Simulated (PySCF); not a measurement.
Gas-phase reaction: 2 SiH2(NH2)2 = N2H2 + 2 SiH2 + 2 NH3

Computed with PySCF and rigid-rotor harmonic-oscillator thermochemistry at 1 bar. † marks an energy on the PBE0/def2-TZVP geometry and frequencies; other levels use their own. CCSD(T) freezes the core. 6-31G* has spherical d functions here. All species are closed-shell singlets. SiH2(NH2)2: computed as isolated molecules; such fragments, hydroxides, amides, oligomers or adducts are transient or little studied in the gas. CCSD(T) isn't extrapolated to the basis-set limit.

HF/6-31G* gives ΔH°(298 K) = 861 kJ.

Q: What do CCSD(T)/def2-SVP†, ωB97M-V/def2-TZVP†, PBE/def2-SVP give?

A: CCSD(T)/def2-SVP†: 842 kJ; ωB97M-V/def2-TZVP†: 944 kJ; PBE/def2-SVP: 888 kJ. For scale, ΔH°(298 K) is 861 kJ at this level, 944 kJ at ωB97M-V/def2-TZVP†, and runs from 842 to 1046 kJ over the 20 levels computed († marks an energy on the PBE0/def2-TZVP geometry).
